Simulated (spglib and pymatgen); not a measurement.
Space group R-3m, hexagonal axes (No. 166); a = b = 2.7241 Å, c = 26.1243 Å, α = β = 90.00°, γ = 120.00°

```
atom  site  symmetry       x       y       z
----  ----  --------  ------  ------  ------
Cr      6c        3m  0.0000  0.0000  0.3773
Rh      6c        3m  0.0000  0.0000  0.1221
C       3a       -3m  0.0000  0.0000  0.0000
```

### Question
List all atoms of the conventional cell.

### Answer
15 atoms, in fractional coordinates:

```json
[
 {"atom": "Cr", "x": "0.0000", "y": "0.0000", "z": "0.3773"},
 {"atom": "Cr", "x": "0.0000", "y": "0.0000", "z": "0.6227"},
 {"atom": "Cr", "x": "0.3333", "y": "0.6667", "z": "0.0440"},
 {"atom": "Cr", "x": "0.3333", "y": "0.6667", "z": "0.2894"},
 {"atom": "Cr", "x": "0.6667", "y": "0.3333", "z": "0.7106"},
 {"atom": "Cr", "x": "0.6667", "y": "0.3333", "z": "0.9560"},
 {"atom": "Rh", "x": "0.0000", "y": "0.0000", "z": "0.1221"},
 {"atom": "Rh", "x": "0.0000", "y": "0.0000", "z": "0.8779"},
 {"atom": "Rh", "x": "0.3333", "y": "0.6667", "z": "0.5446"},
 {"atom": "Rh", "x": "0.3333", "y": "0.6667", "z": "0.7888"},
 {"atom": "Rh", "x": "0.6667", "y": "0.3333", "z": "0.2112"},
 {"atom": "Rh", "x": "0.6667", "y": "0.3333", "z": "0.4554"},
 {"atom": "C", "x": "0.0000", "y": "0.0000", "z": "0.0000"},
 {"atom": "C", "x": "0.3333", "y": "0.6667", "z": "0.6667"},
 {"atom": "C", "x": "0.6667", "y": "0.3333", "z": "0.3333"}
]
```

Structure: Materials Project mp-1226355, relaxed with DFT. By spglib and pymatgen, symprec 0.01 Å.
